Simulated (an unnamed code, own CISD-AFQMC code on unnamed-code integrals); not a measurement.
CH3ClSi, SMILES `[SiH3][C]Cl` (excited singlet) (charge 0, multiplicity 1). This singlet is an excited state, 0.35 eV above the relaxed triplet at the level frozen-core CCSD(T)/cc-pVTZ // PBE0-D3(BJ)/def2-TZVP (unnamed code).

Z-matrix (Å, degrees):
```
Si
H 1 1.4872
H 1 1.4872 2 109.31
H 1 1.4901 2 110.57 3 -121.95
C 1 1.8998 2 104.08 3 110.67
Cl 5 1.6736 1 113.37 2 122.84
```
Charge 0, multiplicity 1.

Frozen-core correlation energies in cc-pVDZ at a geometry from PBE0-D3(BJ)/def2-TZVP, on an HF energy of -787.91395 Ha (<S^2> = 0.00, restricted and unstable towards unrestricted orbitals). Wave-function levels are from the unnamed code, the walk from an own CISD-AFQMC code on the unnamed code integrals (time step 0.005/Ha, trial state from CCSD amplitudes, largest double 0.08).

| level | correlation energy (mHa) |
|---|---|
| MP2 | -346.3 |
| CCSD | -396.5 |
| CCSD(T) | -409.2 |
| CCSDT(Q) | -411.8 |

**Question.** What correlation energy does phaseless AFQMC give, and where does it lie among these levels?

**Answer.** -411.1 ± 0.4 mHa (one standard error). AFQMC minus each level: MP2 -64.7 mHa, CCSD -14.6 mHa, CCSD(T) -1.9 mHa, CCSDT(Q) +0.7 mHa.
